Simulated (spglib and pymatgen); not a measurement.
Space group F-43m (No. 216); a = b = c = 8.4445 Å, α = β = γ = 90.00°

```
atom  site  symmetry       x       y       z
----  ----  --------  ------  ------  ------
K       4d      -43m  0.7500  0.7500  0.7500
Sr      4c      -43m  0.2500  0.2500  0.2500
Gd      4a      -43m  0.0000  0.0000  0.0000
W       4b      -43m  0.5000  0.5000  0.5000
O      24f      2.mm  0.0000  0.0000  0.2687
```

Task: Which lines does a powder of this crystal give with Co Kα radiation (λ = 1.79026 Å)?

Result: Simulated powder pattern, Co Kα, λ = 1.79026 Å (kinematic, ideal powder, no thermal factors, no anomalous dispersion; the 30 strongest lines at most, above 1 %, up to 2θ = 90°):

```tsv
2θ (°)	I/Imax (%)	hkl
21.16	4.5	(111)
24.48	37	(200)
34.89	100	(220)
41.17	2.0	(311)
43.09	2.6	(222)
50.18	30	(400)
56.60	16	(420)
62.57	39	(422)
66.84	1.1	(511)+(333)
73.69	19	(440)
78.99	8.1	(442)+(600)
84.20	19	(620)
89.36	2.1	(622)
```

The structure is the DFT-relaxed one (GGA, GGA+U or r2SCAN) of Materials Project entry mp-1518594. By spglib and pymatgen, symprec 0.01 Å.
